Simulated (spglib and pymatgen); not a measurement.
Simulated powder pattern, Cu Kα1, λ = 1.54056 Å (kinematic, ideal powder, no thermal factors, no anomalous dispersion; the 14 strongest lines at most, above 1 %, up to 2θ = 90°):

```csv
2θ (°),I/Imax (%)
26.57,26
28.68,60
29.49,100
29.58,53
29.60,33
30.24,49
32.48,51
33.85,31
34.43,37
36.03,24
37.40,34
37.63,80
40.79,61
56.70,48
```

To which candidate does the pattern belong?
(A) La3CBr5, C2/c (No. 15), a = 14.3076 Å, b = 10.9589 Å, c = 14.6391 Å, α = γ = 90.00°, β = 106.78°
(B) La4Te3N2, Pnma (No. 62), a = 7.5163 Å, b = 11.8787 Å, c = 11.6990 Å, α = β = γ = 90.00°
(C) La10Al5Br4, I4/mcm (No. 140), a = b = 8.2791 Å, c = 33.3641 Å, α = β = γ = 90.00°
(D) La3Te4Br, Pnma (No. 62), a = 16.5129 Å, b = 4.4210 Å, c = 14.4145 Å, α = β = γ = 90.00°

D, La3Te4Br, Pnma (No. 62), a = 16.5129 Å, b = 4.4210 Å, c = 14.4145 Å, α = β = γ = 90.00°

Other candidates: La10Al5Br4, DFT-relaxed, Materials Project mp-569477; La4Te3N2, DFT-relaxed, Materials Project mp-641010; La3CBr5, DFT-relaxed, Materials Project mp-568484.

Structure: Materials Project mp-1198669, relaxed with DFT. By spglib and pymatgen, symprec 0.01 Å.
